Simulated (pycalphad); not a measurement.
Effect of Mg content in Al-Cu-Mg

Source of the numbers: pycalphad with the COST 507 light-alloy database (1999); pressure 1 atm. The database dates from 1999; later assessments differ in places, in temperatures and in the compounds included. Amounts are mole fractions of atoms.

```json
[
 {"alloy": "Al-37.15Cu-2.274Mg (wt.%)", "liquidus (K)": "?", "first solid": "ALCU_THETA", "solidus (K)": "776", "phases at 450 K": "?"},
 {"alloy": "Al-37.25Cu-4.559Mg (wt.%)", "liquidus (K)": "813", "first solid": "ALCU_THETA", "solidus (K)": "776", "phases at 450 K": "ALCU_THETA 0.41, fcc 0.34, SPHASE 0.25"},
 {"alloy": "Al-37.34Cu-6.855Mg (wt.%)", "liquidus (K)": "802", "first solid": "ALCU_THETA", "solidus (K)": "776", "phases at 450 K": "SPHASE 0.38, ALCU_THETA 0.31, fcc 0.30"}
]
```

Problem. What belongs in the gaps?

Solution. 
- Al-37.15Cu-2.274Mg (wt.%), liquidus (K): 824
- Al-37.15Cu-2.274Mg (wt.%), phases at 450 K: ALCU_THETA 0.51, fcc 0.37, SPHASE 0.13

Database names, with the compositions (at.%) that they take in these runs: ALCU_THETA: Al 67 Cu 32; SPHASE: Al 50 Cu 25 Mg 25.
